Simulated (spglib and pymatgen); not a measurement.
**Nb2SiNi3 structure problem**

Space group P6₃/mmc (No. 194); a = 4.8718 Å, b = 4.8718 Å, c = 7.7053 Å, α = 90.00°, β = 90.00°, γ = 120.00°

| atom | site | symmetry | x | y | z |
|---|---|---|---|---|---|
| Nb | 4f | 3m. | 0.3333 | 0.6667 | 0.0601 |
| Si | 2a | -3m. | 0.0000 | 0.0000 | 0.0000 |
| Ni | 6h | mm2 | 0.3377 | 0.1689 | 0.2500 |

Question: List the strongest reflections for Cu Kα radiation (λ = 1.54184 Å).

Answer: Simulated powder pattern, Cu Kα, λ = 1.54184 Å (kinematic, ideal powder, no thermal factors, no anomalous dispersion; the 30 strongest lines at most, above 1 %, up to 2θ = 90°):

| 2θ (°) | I/Imax (%) | hkl |
|---|---|---|
| 21.06 | 8.4 | (1 0 -1 0) |
| 23.09 | 1.3 | (0002) |
| 31.44 | 23 | (1 0 -1 2) |
| 36.90 | 36 | (1 1 -2 0) |
| 41.15 | 97 | (1 0 -1 3) |
| 42.87 | 27 | (2 0 -2 0) |
| 43.98 | 100 | (1 1 -2 2) |
| 44.53 | 94 | (2 0 -2 1) |
| 47.18 | 14 | (0004) |
| 49.25 | 4.1 | (2 0 -2 2) |
| 52.20 | 2.9 | (1 0 -1 4) |
| 63.10 | 7.6 | (2 1 -3 2) |
| 64.36 | 5.8 | (1 0 -1 5) |
| 65.63 | 2.8 | (2 0 -2 4) |
| 66.48 | 6.4 | (3 0 -3 0) |
| 69.37 | 37 | (2 1 -3 3) |
| 71.40 | 22 | (3 0 -3 2) |
| 73.78 | 5.0 | (0006) |
| 76.56 | 35 | (2 0 -2 5) |
| 77.73 | 1.3 | (1 0 -1 6) |
| 77.75 | 2.4 | (2 1 -3 4) |
| 78.54 | 27 | (2 2 -4 0) |
| 87.03 | 2.4 | (3 1 -4 2) |
| 88.16 | 6.0 | (2 1 -3 5) |
| 89.30 | 8.0 | (2 0 -2 6) |

Structure: Materials Project mp-1220732, relaxed with DFT. Analysis: spglib and pymatgen, 0.01 Å.
